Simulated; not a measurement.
Band structure of TiZn₃ (P1, 4 atoms in the cell).

```xyz
4
Lattice="3.8808 0.0000 0.0000 0.0000 3.8808 0.0000 0.0000 0.0000 3.8808" Properties=species:S:1:pos:R:3 pbc="T T T"
Ti    -0.0178     0.0377     0.0039
Zn     0.0096     1.9335     1.9228
Zn     1.9921     0.0181     1.9432
Zn     1.8969     1.8915     0.0109
```

Method: PBEsol, default PAW files made with PBE (plane waves).

Settings: kpoints.mp_grid.grid = 5 5 5; hamiltonian.xc = pbesol; hamiltonian.pseudopotentials = {kind: paw} (the program's default PAW files); scf.occupations.method = fermi_dirac; scf.occupations.width = 0.136 eV; kpoints.band_path.npoints = 8.

The starting cell comes from a database of computed structures (which also holds hypothetical and non-ambient phases and stackings), without a prior relaxation at this level. Its atoms were displaced at random from the sites of space group no. 221. Spin polarisation is off.

Levels in eV from the Fermi level, bands 21 to 28:
```tsv
point	21	22	23	24	25	26	27	28
Γ	-0.78	-0.78	0.18	0.20	0.22	1.55	1.56	1.56
X	-6.16	-0.46	-0.46	-0.43	1.53	1.64	3.64	4.22
M	-3.63	-3.61	-3.16	0.20	0.21	1.70	2.16	2.35
R	-2.44	-2.43	-2.34	-1.50	-1.49	-1.48	1.91	1.92
```

Bands cross the Fermi level along this path, so the cell is metallic at this level.

Keys are those of the program.
